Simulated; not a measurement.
Output of an unnamed-code run (abridged):

```
WARN dft: RAYON_NUM_THREADS=1 ignored (pool sized by the plan → 1); use --threads N
Pseudopotentials: kind: paw
Pseudopotential: Pb, paw, valence charge 14
Pseudopotential: Al, paw, valence charge 3
Pseudopotential: F, paw, valence charge 7
Pseudopotential: O, paw, valence charge 6
Pseudopotential: H, paw, valence charge 1
Crystal: 32 atoms, lattice volume = 416.045 Å³
Basis set: ecut = 420.4159175005146 eV, 8153 PW (Γ)
Bands: 148, of which v1, the nominal top of the filled ones, is band 116 counted from 1 (115 counted from 0)
Symmetry: 1 space group operations
Space group: P1 (ITA 1), of the structure as read, at distance tolerance 7.5e-5 Å
k-points: 10 of 18 (time reversal used)
PAW frozen core: Pb, regenerated for the run's functional, and the local potential with it
PAW frozen core: Al, regenerated for the run's functional, and the local potential with it
PAW frozen core: F, regenerated for the run's functional, and the local potential with it
PAW frozen core: O, regenerated for the run's functional, and the local potential with it
Initial density: superposition of atomic densities (neutral atoms: chi_scale 0, normalization atom), corrected by the library's trained network
Initial wavefunctions: pseudopotential atomic-orbital guess
Eigensolver: davidson
Functional: x = slater, c = lda
SCF iter   1: F=—  HF=-86121.886292 eV  |F-HF|=—  |Δ(HF+E_count)|=         —  Δρ=1.95e-2  dr2=1.20e0  ethr=1.77e-3  ⟨swp⟩=6.2  Hψ=6400  notcnv=0  defer=76
all-band conjugate gradients solve this SCF's bands
preconditioner: auto → Resta (q_TF=auto, 2.475 Å⁻¹)
SCF iter   2: F=—  HF=-86121.563618 eV  |F-HF|=—  |Δ(HF+E_count)|=   3.23e-1  Δρ=6.20e-3  dr2=6.03e-2  ethr=5.19e-4  ⟨swp⟩=2.0  Hψ=2871  notcnv=0  defer=233
SCF iter   3: F=—  HF=-86121.546339 eV  |F-HF|=—  |Δ(HF+E_count)|=   1.73e-2  Δρ=2.08e-3  dr2=1.29e-2  ethr=2.60e-5  ⟨swp⟩=2.7  Hψ=2385  notcnv=0  defer=233
SCF iter   4: F=—  HF=-86121.543183 eV  |F-HF|=—  |Δ(HF+E_count)|=   3.16e-3  Δρ=1.09e-3  dr2=3.15e-3  ethr=5.55e-6  ⟨swp⟩=2.0  Hψ=2237  notcnv=0  defer=233
SCF iter   5: F=—  HF=-86121.542389 eV  |F-HF|=—  |Δ(HF+E_count)|=   7.94e-4  Δρ=2.46e-4  dr2=1.48e-4  ethr=1.36e-6  ⟨swp⟩=2.0  Hψ=2237  notcnv=0  defer=233
SCF iter   6: F=—  HF=-86121.542388 eV  |F-HF|=—  |Δ(HF+E_count)|=   1.09e-6  Δρ=1.22e-4  dr2=4.15e-5  ethr=6.37e-8  ⟨swp⟩=3.0  Hψ=2692  notcnv=0  defer=233
SCF iter   7: F=—  HF=-86121.542124 eV  |F-HF|=—  |Δ(HF+E_count)|=   2.64e-4  Δρ=3.42e-5  dr2=3.51e-6  ethr=1.79e-8  ⟨swp⟩=2.0  Hψ=2405  notcnv=0  defer=233
SCF iter   8: F=—  HF=-86121.542125 eV  |F-HF|=—  |Δ(HF+E_count)|=   8.05e-7  Δρ=1.63e-5  dr2=7.21e-7  ethr=1.52e-9  ⟨swp⟩=2.0  Hψ=2431  notcnv=0  defer=233
SCF iter   9: F=—  HF=-86121.542125 eV  |F-HF|=—  |Δ(HF+E_count)|=   4.01e-8  Δρ=9.28e-6  dr2=2.33e-7  ethr=3.11e-10  ⟨swp⟩=2.7  Hψ=2476  notcnv=0  defer=233
SCF iter  10: F=-86121.542125 eV  HF=-86121.542125 eV  |F-HF|=1.57e-9  |Δ(HF+E_count)|=   4.97e-8  Δρ=1.87e-6  dr2=1.05e-8  ethr=4.31e-11  ⟨swp⟩=14.4  Hψ=8720  notcnv=0
SCF 1 converged in 10 iterations: F = -86121.542125 eV  dr2 = 1.05e-8
SCF converged after 10 iterations
Free energy (F): -86121.542125 eV
Harris-Foulkes:  -86121.542125 eV  (|F-HF|=1.57e-9)
Internal energy: -86121.542125 eV  (E = F + TS)
E sigma→0 (E₀):  -86121.542125 eV
Fermi energy:    6.476233 eV
--- Per-component energies (eV) ---
  E_band       = -1106.866229
  E_kinetic    = 5869.329991
  E_local      = -18160.247368  (includes V_loc(G=0)·N_el)
  E_nonlocal   = 3617.776341
  E_hartree    = 6874.143487
  E_xc         = -2980.493149
  E_vxc        = -2911.811108  (∫ρ·V_xc dr)
  E_paw        = -65151.559977  (= ΣΔE_a)
  E_vpaw       = -3270.240078  (= ΣTr[D̂ρ^β])
  E_aug_tail   = 0.037017  (compensation charges beyond the density's cutoff)
  E_ewald      = -16192.405992
  E_core_change = 1.877525  (= ΣΔE_core)
  E_smearing   = -0.000000  (= −TS)
  E_closure    = -0.000000  (closes the sum)
  Σ components = -86121.542125   (vs F -86121.542125, Δ=0.00e0)
--- Forces (eV/Å), atoms counted from 1 ---
  atom   1  Pb    -0.01144899    -0.05403544    -0.75385339
  atom   2  Pb    -0.12069329     0.23202216     1.06750221
  atom   3  Pb     0.04609387     0.16375126    -0.33718804
  atom   4  Pb    -0.01706898     0.13159084     0.23703144
  atom   5  Pb    -0.12137336    -0.30676198    -0.26719560
  atom   6  Pb    -0.02161834    -0.01758655     0.02760602
   [... 21 lines left out ...]
  atom  28  O      4.71224551     0.46516796    -0.67182224
  atom  29  H     -2.12144815     3.25466767     3.38596922
  atom  30  H     -0.35546147     0.46745585    -0.03079293
  atom  31  H      2.36004324     0.47732169    -0.29366495
  atom  32  H     -4.40478128    -1.08515018     0.14422602
  max |Σ_I F_I| component: 4.39e-5 eV/Å
--- Stress (GPa, compression-positive) ---
       -1.382497       1.183419      -0.483403
        1.183418      -3.648818       0.709008
       -0.483403       0.709008      -3.175065
  P = ⅓ Tr σ = -2.7355 GPa (-27.355 kbar)
  The stress holds the Pulay correction. Without it, at fixed plane waves, as pw.x and ABINIT print it: P = -3.5678 GPa
--- Band table (eV; the first three rows and the last of 10) ---
  k-point 0: bands = ["-17.6182", "-17.5686", "-16.9753", "-16.9538", "-16.9156", "-16.7860", "-16.6551", "-16.6320", "-16.5380", "-16.4828", "-16.4792", "-16.3330", "-16.2025", "-16.1719", "-15.9750", "-15.8771", "-15.6720", "-15.6321", "-15.5405", [...]
  k-point 1: bands = ["-17.6160", "-17.5712", "-16.9753", "-16.9526", "-16.9161", "-16.7851", "-16.6536", "-16.6346", "-16.5388", "-16.4834", "-16.4785", "-16.3323", "-16.2024", "-16.1720", "-15.9750", "-15.8771", "-15.6722", "-15.6322", "-15.5404", [...]
  k-point 2: bands = ["-17.5927", "-17.5593", "-16.9907", "-16.9531", "-16.9095", "-16.7438", "-16.6805", "-16.6231", "-16.5653", "-16.5172", "-16.5051", "-16.3132", "-16.1802", "-16.1666", "-15.9680", "-15.9030", "-15.6687", "-15.6335", "-15.5369", [...]
  k-point 9: bands = ["-17.5599", "-17.5371", "-17.0012", "-16.9692", "-16.8989", "-16.7158", "-16.6863", "-16.6276", "-16.5659", "-16.5164", "-16.4967", "-16.3130", "-16.2112", "-16.1922", "-15.9586", "-15.9278", "-15.6626", "-15.6460", "-15.5311", [...]
```

The structure:

```xyz
32
Lattice="5.6637 0.0000 0.0000 -0.0699 5.8655 0.0000 -0.8906 -1.9379 12.5238" Properties=species:S:1:pos:R:3 pbc="T T T"
Pb     1.4169    -0.0094     4.5678
Pb     3.3207     3.9451     7.9014
Pb     4.1723     0.0538     1.4755
Pb     0.5268     3.8430    11.0152
Pb     1.4478     2.7948     1.4994
Pb     3.3262     1.1821    11.0745
Al     4.2030     3.0234     3.8764
Al     0.5575     0.9343     8.5971
F     -0.0930     4.0402     3.4220
F      4.7504    -0.0358     9.1703
F      3.9076     2.7059     2.0694
F      0.7389     1.2643    10.4561
F      4.3874     3.3423     5.5630
F      0.3612     0.5109     6.9537
F      2.6393     2.1585     4.1289
F      2.0330     1.7185     8.4536
F      3.1659     4.5317     3.5298
F      1.5116    -0.6175     8.9409
F      5.1272     1.4860     3.9388
F     -0.5107     2.3991     8.5476
F      1.8566    -0.5005    12.4987
F      2.7266     4.4128     0.0809
F     -0.8607    -0.4864    12.4722
F      5.5868     4.3801     0.0916
F      1.5424     0.4466     2.1840
F      3.1601     3.5680    10.3645
O      3.2548     0.3039     6.3981
O      1.4512     3.6270     6.1415
H      2.9012     0.9169     6.9559
H      1.9068     2.9614     5.5336
H      4.1696     0.5165     6.3198
H      0.5650     3.4246     6.1587
```

**Question.** Reconstruct the input of this run.

**Answer.** Other spellings and defaults could give the same log, and not every line can be read from it. The input that was run (DFT, LDA (PW92), plane waves, default PAW files made with PBE):

Input for the unnamed code:
```yaml
crystal:
  lattice:
    - [5.663700, 0.000000, 0.000000]
    - [-0.069923, 5.865483, 0.000000]
    - [-0.890617, -1.937866, 12.523803]
  atoms:
    - { symbol: Pb, position: [0.308991, 0.118893, 0.364726] }
    - { symbol: Pb, position: [0.696402, 0.881040, 0.630912] }
    - { symbol: Pb, position: [0.755792, 0.048097, 0.117819] }
    - { symbol: Pb, position: [0.243004, 0.945775, 0.879541] }
    - { symbol: Pb, position: [0.280830, 0.516034, 0.119727] }
    - { symbol: Pb, position: [0.732433, 0.493693, 0.884276] }
    - { symbol: Al, position: [0.798389, 0.617709, 0.309521] }
    - { symbol: Al, position: [0.211139, 0.386087, 0.686461] }
    - { symbol: F, position: [0.036172, 0.779079, 0.273238] }
    - { symbol: F, position: [0.956807, 0.235807, 0.732227] }
    - { symbol: F, position: [0.722292, 0.515920, 0.165238] }
    - { symbol: F, position: [0.267816, 0.491381, 0.834898] }
    - { symbol: F, position: [0.853344, 0.716584, 0.444192] }
    - { symbol: F, position: [0.154431, 0.270552, 0.555237] }
    - { symbol: F, position: [0.523743, 0.476931, 0.329687] }
    - { symbol: F, position: [0.471471, 0.516003, 0.675003] }
    - { symbol: F, position: [0.613995, 0.865726, 0.281848] }
    - { symbol: F, position: [0.380768, 0.130584, 0.713916] }
    - { symbol: F, position: [0.959146, 0.357246, 0.314505] }
    - { symbol: F, position: [0.024981, 0.634513, 0.682511] }
    - { symbol: F, position: [0.487765, 0.244385, 0.997995] }
    - { symbol: F, position: [0.491743, 0.754470, 0.006460] }
    - { symbol: F, position: [0.007666, 0.246090, 0.995878] }
    - { symbol: F, position: [0.996825, 0.749172, 0.007313] }
    - { symbol: F, position: [0.301403, 0.133750, 0.174385] }
    - { symbol: F, position: [0.698971, 0.881720, 0.827581] }
    - { symbol: O, position: [0.657743, 0.220597, 0.510876] }
    - { symbol: O, position: [0.342984, 0.780371, 0.490386] }
    - { symbol: H, position: [0.603772, 0.339816, 0.555414] }
    - { symbol: H, position: [0.414189, 0.650866, 0.441847] }
    - { symbol: H, position: [0.818695, 0.254779, 0.504622] }
    - { symbol: H, position: [0.186295, 0.746330, 0.491760] }
basis:
  ecutwfc: 30.9 Ry
kpoints:
  mp_grid:
    grid: [3, 3, 2]
hamiltonian:
  xc: lda
  pseudopotentials:
    kind: paw
scf:
  occupations:
    method: fermi_dirac
    width: 0.0073 Ry
output:
  forces: true
  eigenvalues: true
  stress: true
```

The starting cell comes from a database of published, mostly measured structures (it also holds non-ambient and calculated ones), without a prior relaxation at this level. Its atoms were displaced at random from the sites of space group no. 2. Spin-orbit coupling is off. Forces in this geometry exceed 1 eV/Å. The unnamed code's pressure includes its estimate of the finite-basis (Pulay) stress. Without the estimate this run gives -3.57 GPa.

The unnamed code is a program for electronic structure.
